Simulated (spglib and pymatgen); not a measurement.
# Ba3TiFe2O9: one structure

A powder of Ba3TiFe2O9 is hexagonal.

Simulated powder pattern, Cu Kα1, λ = 1.54056 Å (kinematic, ideal powder, no thermal factors, no anomalous dispersion; the 18 strongest lines at most, above 1 %, up to 2θ = 90°):

```csv
2θ (°),I/Imax (%)
21.76,12
25.98,38
30.95,100
30.99,64
36.51,9.5
38.15,14
38.22,9.9
40.83,29
44.36,40
48.60,8.5
48.64,7.4
52.10,9.7
55.04,19
55.07,24
64.49,20
70.85,7.5
73.27,11
89.80,10
```

**Question.** What lattice and cell parameters give these lines?

**Answer.** Centring P, a = 5.7745 Å, b = 5.7745 Å, c = 14.1185 Å, α = 90.00°, β = 90.00°, γ = 120.00°. Lines: 21.76° (1 0 -1 2), 25.98° (1 0 -1 3), 30.95° (1 1 -2 0), 30.99° (1 0 -1 4), 36.51° (1 0 -1 5), 38.15° (2 0 -2 2), 38.22° (0006), 40.83° (2 0 -2 3), 44.36° (2 0 -2 4), 48.60° (2 0 -2 5), 48.64° (1 0 -1 7), 52.10° (2 1 -3 3), 55.04° (3 0 -3 0), 55.07° (2 1 -3 4), 64.49° (2 2 -4 0), 70.85° (2 0 -2 9), 73.27° (3 1 -4 4), 89.80° (4 1 -5 0). The structure behind the pattern has space group P6₃mc (No. 186); the lines alone need not fix it.

Coordinates from mp-1228231 of the Materials Project (computed, not measured). By spglib and pymatgen, symprec 0.01 Å.
